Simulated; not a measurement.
Reaction: C4H8 (SMILES CCC=C) → C4H8 (SMILES C1CCC1)
Each species at its own B3LYP-D3(BJ)/def2-TZVP minimum, one conformer.

Total energies in hartree. UHF or UKS for unpaired electrons; spin-orbit terms are left out. Correlated methods leave the cores frozen. No relativity.

```csv
species,HF/cc-pVTZ,CCSD(T)/cc-pVTZ,HF/cc-pVQZ,CCSD(T)/cc-pVQZ,CCSD(T)/cc-pVDZ,CCSDT(Q)/cc-pVDZ
"1: C4H8 (but-1-ene, SMILES C=CCC)",-156.16405,-156.92162,-156.17416,-156.96786,-156.75417,-156.75635
"2: C4H8 (cyclobutane, SMILES C1CCC1)",-156.15020,-156.91340,-156.15992,-156.95943,-156.74706,-156.74900
```

Work out the isomerisation energy (electronic) in kcal/mol: take Hartree-Fock from cc-pVQZ, extrapolate the CCSD(T) correlation energy as X^-3 (X = 3, 4), and add CCSDT(Q) - CCSD(T) in cc-pVDZ. 1 hartree = 627.51 kcal/mol.


Species 1: correlation (64·(-0.79370) - 27·(-0.75757))/37 = -0.82007; step -0.00218; E1 = -156.17416 + (-0.82007) + (-0.00218) = -156.99641
Species 2: correlation (64·(-0.79951) - 27·(-0.76320))/37 = -0.82601; step -0.00194; E2 = -156.15992 + (-0.82601) + (-0.00194) = -156.98787
-1·E1 +1·E2 = 0.00854 hartree = 5.4 kcal/mol.
